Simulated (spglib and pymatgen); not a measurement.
Space group I4/m (No. 87); a = 5.8345 Å, b = 5.8345 Å, c = 8.4487 Å, α = 90.00°, β = 90.00°, γ = 90.00°

```csv
atom,site,symmetry,x,y,z
Sr,4d,-4..,0.0000,0.5000,0.2500
Ca,2b,4/m..,0.0000,0.0000,0.5000
W,2a,4/m..,0.0000,0.0000,0.0000
O,8h,m..,0.2935,0.1621,0.0000
O,4e,4..,0.0000,0.0000,0.2314
```

### Question
List the strongest reflections for Fe Kα radiation (λ = 1.93735 Å).

### Answer
Simulated powder pattern, Fe Kα, λ = 1.93735 Å (kinematic, ideal powder, no thermal factors, no anomalous dispersion; the 30 strongest lines at most, above 1 %, up to 2θ = 90°):

```tsv
2θ (°)	d (Å)	I/Imax (%)	hkl
23.28	4.801	60	(101)
26.51	4.224	3.6	(002)
27.16	4.126	5.1	(110)
38.32	2.952	100	(112)
38.79	2.917	58	(200)
44.91	2.536	9.7	(103)
45.73	2.493	19	(211)+(121)
54.60	2.112	18	(004)
56.02	2.063	28	(220)
60.81	1.914	7.4	(213)+(123)
61.47	1.895	4.1	(301)
63.34	1.845	2.0	(310)+(130)
68.97	1.711	23	(204)
69.91	1.691	45	(312)+(132)
73.29	1.623	3.7	(105)
74.50	1.600	2.1	(303)
75.11	1.589	6.6	(321)+(231)
82.05	1.476	19	(224)
83.23	1.459	8.4	(400)
86.15	1.418	4.5	(215)+(125)
87.32	1.403	4.2	(323)+(233)
87.91	1.396	4.8	(141)+(411)
88.39	1.390	1.4	(314)+(134)
```

Structure: Materials Project mp-1078671, relaxed with DFT. (spglib and pymatgen; tolerance 0.01 Å.)
